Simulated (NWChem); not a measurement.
System: CH$_{6}$BClSi; SMILES [SiH3]B(Cl)C

Results from NWChem. Medium grid unless said otherwise, to which SCAN and Minnesota functionals are sensitive. All runs use the structure optimised with PBE-D3(BJ)/def2-SVP. Hybrids' shares of exact exchange are those that their runs print; pure functionals count as 0. The functionals differ in more than this share.

```csv
row,share of exact exchange,orbital gap (eV)
PBE/def2-SVP,0.00,3.91
M06-L/def2-SVP,0.00,4.50
B3LYP/def2-SVP,0.20,withheld
M06/def2-SVP,0.27,6.16
PW6B95/def2-SVP,0.28,6.17
```

**Question.** Fit a straight line of the last column on the one before it, predict the withheld value, and compare with the run.

**Answer.** 
1. Means of the 4 shown rows: x = 0.138, y = 5.185. Slope Σ(x − x̄)(y − ȳ)/Σ(x − x̄)² = 0.5391/0.07568 = 7.123; intercept 4.206.
2. The shown rows scatter about the line by 0.210 (root mean square); the largest residual is -0.30, at PBE/def2-SVP.
3. At x = 0.20 (B3LYP/def2-SVP; inside the shown range) the line gives 5.63.
4. The run gives 5.73, +0.10 from the line, 0.5 times the scatter.
